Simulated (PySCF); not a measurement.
Gas-phase reaction: SnCl₄ + SnH₂ + H₂ → 2 SnH₂Cl₂

Energies from PySCF, thermal terms from the rigid-rotor harmonic-oscillator model, ideal gas at 1 bar. † marks an energy on the PBE0/def2-TZVP geometry and frequencies. MP2 and CCSD(T) freeze the core. All species are closed-shell singlets. Sn: scalar-relativistic def2 core potential, no spin-orbit coupling. SnH₂, SnH₂Cl₂: computed as isolated molecules; such fragments, hydroxides, amides, oligomers or adducts are transient or little studied in the gas. MP2 isn't extrapolated to the basis-set limit. CCSD(T) isn't extrapolated to the basis-set limit.

MP2/def2-TZVPP† gives ΔH°(298 K) = -104 kJ.

What do PBE/def2-TZVP†, PBE0/def2-SVP†, CCSD(T)/def2-SVP† give?

PBE/def2-TZVP†: -98 kJ; PBE0/def2-SVP†: -117 kJ; CCSD(T)/def2-SVP†: -99 kJ. For scale, ΔH°(298 K) is -104 kJ at this level, -109 kJ at ωB97M-V/def2-TZVP†, and runs from -136 to 2 kJ over the 18 levels computed.
